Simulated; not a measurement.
# Mg on Pt(111): change of the work function, part 5 of 5

Wanted: Δφ(θ) for Mg/Pt(111), starting from the hcp site.

Plane-wave DFT, PBE, built-in PAW.

So far, work function, upper face (eV): step 2 (the clean slab) 5.70; step 5 (the covered slab, k-mesh 6×6×1, coverage 0.5 ML) 3.71; step 6 (adsorbate added, k-mesh 12×12×1, coverage 1 ML) 4.18; step 8 (the slab at 0.25 ML, atoms frozen) 2.88; step 9 (the substrate of the 0.25 ML cell alone) 5.72.

## 12. The same run with other settings

This step: plane-wave DFT, PBE, built-in PAW.

System of this step: Mg/Pt(111). The cell holds 5 atoms: 4 Pt and 1 Mg. Its edges and angles: a = 2.772 Å, b = 2.772 Å, c = 27.334 Å, α = 90.0°, β = 90.0°, γ = 60.0°. Vacuum lies along c.

An input spoilt on purpose, to show how the run answers: it repeats the earlier run at 1 ML with efield.amplitude to 1.5, and scf.max_iter set to 100.

input.yaml reads:

```yaml
crystal:
  lattice:
    - [2.7718585823, 0.0, 0.0]
    - [1.3859292911, 2.4004999479, 0.0]
    - [0.0, 0.0, 27.3341362402]
  atoms:
    - { symbol: Pt, position: [0.0, 0.0, 0.3292586208] }
    - { symbol: Pt, position: [0.3333333333, 0.3333333333, 0.4120566663] }
    - { symbol: Pt, position: [0.6666666667, 0.6666666667, 0.4964478281] }
    - { symbol: Pt, position: [0.0, 0.0, 0.5818912058] }
    - { symbol: Mg, position: [0.6666666667, 0.6666666667, 0.6707413792] }
kpoints:
  mp_grid: { grid: [12, 12, 1] }
hamiltonian:
  xc: pbe
scf:
  occupations: { method: fermi_dirac, width: 0.1 }
  convergence: { dr2_threshold: 1.0e-08 }
  max_iter: 100
efield:
  axis: 3
  dipole_correction: true
  ramp_position: 0.97
  ramp_width: 0.06
  amplitude: 1.5
relax:
  f_tol: 0.02
  max_steps: 60
  constraints: [{ sites: [0, 1] }]
output:
  bader: true
  write_potential: true
  write_density: true
  volumetric_format: npy
```

On the command line:

```console
$ dft run input.yaml --threads 4 --pin off --max-ram 12288MiB --backend cpu --events-out ev --progress --plain --runs-dir out
```

Numbers of over 12 decimals in the logs are rounded to 6 here.

The program printed:

```text
[...]
Crystal: 5 atoms, lattice volume = 181.877 Å³
Basis set: ecut = 420 eV, 3607 PW (Γ), exchange–correlation on 40×40×384 points (8 copies of the dense FFT grid, shifted against one another)
Bands: 50, of which v1, the nominal top of the filled ones, is band 41 counted from 1 (40 counted from 0)
Symmetry: 6 space group operations
[...]
k-points: 19 of 144 (time reversal used)
[...]
SCF iter   1: F=—  HF=-52018.275290 eV  |F-HF|=—  |Δ(HF+E_count)|=         —  Δρ=6.69e-2  dr2=9.45e1  ethr=3.10e-3  p=0.844 e·Å  D=8.39e-1 V/Å  ΔV_dip=-22.94 eV  dr2_dipole=4.28e1  V_vac-E_F(+/−)=13.25/3.79 eV  ⟨swp⟩=13.1  Hψ=5081  notcnv=0  defer=7
[...]
SCF iter  13: F=-52015.974629 eV  HF=-52015.974628 eV  |F-HF|=2.30e-8  |Δ(HF+E_count)|=   9.73e-9  Δρ=1.35e-6  dr2=9.07e-9  ethr=1.22e-11  p=0.763 e·Å  D=7.59e-1 V/Å  ΔV_dip=-20.76 eV  dr2_dipole=6.93e-10  V_vac-E_F(+/−)=12.77/1.57 eV  ⟨swp⟩=10.1  Hψ=7642  notcnv=0
WARN: efield: at this solve's end the planar-averaged density reaches 7.53e-5 e/Å³ inside the ramp window [0.9334, 0.1662] (bound 1e-5 e/Å³); the window's nearer edge stands 4.46 Å from this solve's nearest atom along the axis. Its free energy, forces, stress, dipole, levels and responses can be off, and this figure does not tell by how much. A short vacuum, a low `basis.ecutwfc` or `basis.ecutrho_ratio` and negative occupations (`scf.occupations.method`) can put density there. See the manual's quickstart, § The vacuum guard
SCF 1 converged in 13 iterations: F = -52015.974629 eV  dr2 = 9.07e-9
[...]
relax step   1: F+E_penalty+E_count = -52015.97462851 eV  Δ(F+E_penalty+E_count) = +0.000e0 eV  max|allowed force component| = 8.771e-1 eV/Å  Δτ_max = 0.0000 Å  (13 SCF iters, accepted)
[...]
SCF iter  11: F=-52016.007149 eV  HF=-52016.007149 eV  |F-HF|=3.51e-9  |Δ(HF+E_count)|=   7.84e-9  Δρ=8.38e-7  dr2=2.25e-9  ethr=1.22e-11  p=0.754 e·Å  D=7.50e-1 V/Å  ΔV_dip=-20.51 eV  dr2_dipole=2.12e-13  V_vac-E_F(+/−)=13.03/1.59 eV  ⟨swp⟩=11.2  Hψ=6979  notcnv=0
[...]
SCF 2 converged in 11 iterations: F = -52016.007149 eV  dr2 = 2.25e-9
relax step   2: F+E_penalty+E_count = -52016.00714880 eV  Δ(F+E_penalty+E_count) = -3.252e-2 eV  max|allowed force component| = 8.169e-1 eV/Å  Δτ_max = 0.1946 Å  (11 SCF iters, accepted)
SCF iter   1: F=—  HF=-52016.057279 eV  |F-HF|=—  |Δ(HF+E_count)|=         —  Δρ=5.15e-3  dr2=8.99e-2  ethr=4.62e-4  p=0.754 e·Å  D=7.50e-1 V/Å  ΔV_dip=-20.51 eV  dr2_dipole=2.94e-2  V_vac-E_F(+/−)=13.02/1.57 eV  ⟨swp⟩=4.8  Hψ=2499  notcnv=0  defer=26
[...]
SCF iter  10: F=-52016.052685 eV  HF=-52016.052685 eV  |F-HF|=1.14e-9  |Δ(HF+E_count)|=   2.98e-8  Δρ=1.44e-6  dr2=9.21e-9  ethr=1.22e-11  p=0.755 e·Å  D=7.51e-1 V/Å  ΔV_dip=-20.54 eV  dr2_dipole=3.58e-10  V_vac-E_F(+/−)=13.00/1.58 eV  ⟨swp⟩=11.2  Hψ=6930  notcnv=0
[...]
SCF 3 converged in 10 iterations: F = -52016.052685 eV  dr2 = 9.21e-9
relax step   3: F+E_penalty+E_count = -52016.05268512 eV  Δ(F+E_penalty+E_count) = -4.554e-2 eV  max|allowed force component| = 9.415e-2 eV/Å  Δτ_max = 0.0875 Å  (10 SCF iters, accepted)
[...]
relax step   4: F+E_penalty+E_count = -52016.05376451 eV  Δ(F+E_penalty+E_count) = -1.079e-3 eV  max|allowed force component| = 3.738e-2 eV/Å  Δτ_max = 0.0369 Å  (10 SCF iters, accepted)
SCF iter   1: F=—  HF=-52016.053642 eV  |F-HF|=—  |Δ(HF+E_count)|=         —  Δρ=3.99e-4  dr2=2.19e-4  ethr=7.98e-6  p=0.757 e·Å  D=7.53e-1 V/Å  ΔV_dip=-20.59 eV  dr2_dipole=1.12e-5  V_vac-E_F(+/−)=12.94/1.58 eV  ⟨swp⟩=2.8  Hψ=1858  notcnv=0  defer=27
[...]
SCF iter   8: F=-52016.053884 eV  HF=-52016.053884 eV  |F-HF|=2.48e-9  |Δ(HF+E_count)|=   1.23e-8  Δρ=7.85e-7  dr2=6.44e-9  ethr=1.22e-11  p=0.757 e·Å  D=7.53e-1 V/Å  ΔV_dip=-20.58 eV  dr2_dipole=7.16e-10  V_vac-E_F(+/−)=12.95/1.58 eV  ⟨swp⟩=11.1  Hψ=7007  notcnv=0
[...]
SCF 5 converged in 8 iterations: F = -52016.053884 eV  dr2 = 6.44e-9
relax step   5: F+E_penalty+E_count = -52016.05388366 eV  Δ(F+E_penalty+E_count) = -1.192e-4 eV  max|allowed force component| = 2.485e-3 eV/Å  Δτ_max = 0.0071 Å  (8 SCF iters, accepted)
[...]
SCF converged after 8 iterations
Free energy (F): -52016.053884 eV
[...]
Internal energy: -52015.846449 eV  (E = F + TS)
E sigma→0 (E₀):  -52015.950166 eV
Entropy (-TS):   -0.207435 eV (-41.487 meV/atom)
Fermi energy:    5.646781 eV
Dipole field:    D = 0.753021 V/Å  (p = 0.756874 e·Å, saw-weighted, corrected)
Work function:   not extracted (applied field tilts the vacuum); planar V_es + V_field profile in the machine report
[...]
Vacuum region:   at the solve's end the planar-averaged density reaches 7.49e-5 e/Å³ inside the ramp window [0.9334, 0.1662] (bound 1e-5 e/Å³)
[...]
--- Forces (eV/Å), atoms counted from 1 ---
  atom   1  Pt     0.00000000     0.00000000    -0.57859799
  atom   2  Pt    -0.00000000    -0.00000000     0.58009724
  atom   3  Pt     0.00000000    -0.00000000    -0.00224607
  atom   4  Pt     0.00000000    -0.00000000     0.00248528
  atom   5  Mg    -0.00000000     0.00000000    -0.00087835
  max |Σ_I F_I| component: 8.60e-4 eV/Å
--- Band table (eV; the first three rows and the last of 19) ---
  k-point 0: bands = [... 37 lower, 4.1531, 4.3248, 4.3248, 4.4809, 4.9101, 4.9101, 5.5432, 5.5432, ... 5 higher]
  k-point 1: bands = [... 37 lower, 4.0109, 4.0471, 4.3275, 4.3943, 4.7596, 4.9139, 5.5544, 5.5891, ... 5 higher]
  k-point 2: bands = [... 37 lower, 3.6682, 3.8273, 4.1733, 4.2851, 4.9032, 5.0794, 5.5773, 6.4769, ... 5 higher]
  k-point 18: bands = [... 37 lower, 5.1984, 5.2618, 5.3600, 7.6000, 7.8554, 10.1730, 10.4898, 10.6323, ... 5 higher]
--- Relaxed structure (5 steps of the walk, 5 accepted, 0 SCFs on fresh bases) ---
  F+E_penalty+E_count = -52016.05388366 eV   max|allowed force component| = 2.485e-3 eV/Å
  atoms:
[...]
- { symbol: Pt, position: [0.333333, 0.333333, 0.4120566663] }
    - { symbol: Pt, position: [0.666667, 0.666667, 0.497721] }
[...]
- { symbol: Mg, position: [0.666667, 0.666667, 0.667448] }
--- Bader charges: 5 sites ---
  site symbol  charge [e]  shift [e]
     0     Pt     -0.0914     0.0000
     1     Pt      0.0456     0.0000
     2     Pt     -0.0226     0.0000
     3     Pt     -1.0600     0.0002
     4     Mg      1.1285     0.0002
  estimated error of the sums over rays = 2.6e-4 e
```

The job ended after 33 s (4 threads of Intel Xeon Platinum 8559C (Emerald Rapids), shared host; peak memory 0.56 GiB; 2.1 min of CPU time).

| quantity | this run | earlier run | difference |
| --- | --- | --- | --- |
| dipole along the normal (e·Å) | 0.7569 | 0.05583 | 0.70 |

The applied field differs between the two, so the dipoles differ in any case.

In so strong a field the program warns of density in the ramp of the sawtooth; these numbers are not the system's.

## 13. A changed input

System of this step: Pt(111). The cell holds 4 atoms: 4 Pt. Cell: a = 2.772 Å, b = 2.772 Å, c = 24.790 Å, α = 90.0°, β = 90.0°, γ = 60.0°. Vacuum lies along c.

An input spoilt on purpose, to show how the run answers: it repeats the earlier run at 0 ML with efield.ramp_width from 0.06 to 0.9, and scf.max_iter set to 60.

input.yaml reads:

```yaml
crystal:
  lattice:
    - [2.7718585823, 0.0, 0.0]
    - [1.3859292911, 2.4004999479, 0.0]
    - [0.0, 0.0, 24.7896391657]
  atoms:
    - { symbol: Pt, position: [0.0, 0.0, 0.3630549013] }
    - { symbol: Pt, position: [0.3333333333, 0.3333333333, 0.4543516338] }
    - { symbol: Pt, position: [0.6666666667, 0.6666666667, 0.5456483662] }
    - { symbol: Pt, position: [0.0, 0.0, 0.6369450987] }
kpoints:
  mp_grid: { grid: [12, 12, 1] }
hamiltonian:
  xc: pbe
scf:
  occupations: { method: fermi_dirac, width: 0.1 }
  convergence: { dr2_threshold: 1.0e-08 }
  max_iter: 60
efield:
  axis: 3
  dipole_correction: true
  ramp_position: 0.97
  ramp_width: 0.9
relax:
  f_tol: 0.02
  max_steps: 60
  constraints: [{ sites: [0, 1] }]
output:
  write_potential: true
  write_density: true
  volumetric_format: npy
```

The program printed:

```text
The last accepted step is kept in <dir> (removed where the run ends without a failure and the disk answers)
Engine: dft, x86_64-unknown-linux-gnu
Pseudopotentials: kind: paw
Pseudopotential: Pt, paw, valence charge 18, recommended cutoff 420 eV (normal), Pt.paw
Functional definition: PBE
  parameter kappa = 0.804
  parameter beta = 0.066725
  exchange = pbe_x(kappa = kappa, mu = beta*pi^2/3)
  correlation = pbe_c(beta = beta)
Crystal: 4 atoms, lattice volume = 164.946 Å³
Basis set: ecut = 420 eV, 3263 PW (Γ), exchange–correlation on 40×40×360 points (8 copies of the dense FFT grid, shifted against one another)
Bands: 44, of which v1, the nominal top of the filled ones, is band 36 counted from 1 (35 counted from 0)
Symmetry: 6 space group operations
k-points: 19 of 144 (time reversal used)
Non-local potential: Pt, projectors of the file, l = 0: 3, l = 1: 2, l = 2: 2, l = 3: 1
PAW form: soft (Blöchl's): semilocal exchange-correlation on the pseudo side does not see the compensation charge
PAW one-centre angular grid: Pt, 590 points (default); XC on 64 Gauss nodes
Initial density: superposition of atomic densities (neutral atoms: chi_scale 0, normalization atom), corrected by the library's trained network
Initial wavefunctions: pseudopotential atomic-orbital guess
Functional: x = pbe(κ = 0.804, μ = 0.219515), c = pbe(β = 0.066725)
Error: efield: ion 0 (Pt) at fractional coordinate 0.3631 along the field axis lies inside the sawtooth ramp with 2 of the planes that the density is read on at each end, [0.9589, 0.8811] — the ramp must sit in vacuum (an ion there feels the fictitious reversed slope); set or move the ramp (efield.ramp_position / ramp_width) or move the geometry
```

It took 0.26 s on 4 threads; peak memory 0.33 GiB.

The run ended with an error.

The program's message: “Error: efield: ion 0 (Pt) at fractional coordinate 0.3631 along the field axis lies inside the sawtooth ramp with 2 of the planes that the density is read on at each end, [0.9589, 0.8811] — the ramp m …”

The fault put into the input: a ramp so wide that it reaches the atoms.

## 14. Results

```
work function of the clean face                                                           : 5.70 eV
work function at 0.11 ML                                                                  : 3.81 eV
work function at 0.25 ML                                                                  : 2.88 eV
work function at 0.5 ML                                                                   : 3.71 eV
work function at 1 ML                                                                     : 4.18 eV
dipole per adsorbate at 0.11 ML, positive end outwards                                    : 2.99 D
step of the potential from the moved charge at 0.25 ML, upper less lower side, atoms held : -2.84 eV
```

Mg lowers the work function of Pt(111) at the lowest coverage, by 1.89 eV: the adsorbate layer has its positive end outwards. The dipole per adsorbate falls from 2.99 to 0.27 D as the layer fills. Neighbouring dipoles depolarise each other, and heights and bonding change with coverage too. The work function passes a minimum near 0.25 ML among the coverages run and rises again. The slab has 4 layers, at the tabulated experimental lattice constant, one starting site was run, and quantum-size effects of a slab this thin can reach one or two tenths of an eV.

[Logs are printed without paths, hosts, clocks, repeated set-up lines and the standing remarks that a program may print on its own settings, such as how far it seeks lower states.]

[Hosts, paths, dates, database ids (printed as entryN), source tags and the programs' standing remarks are cut or masked in the printed files.]

[Maps of the electrostatic potential energy from the program leave out the sawtooth potential of an applied field or a dipole correction, so their vacuum need not be flat; planar profiles and work functions include it.]
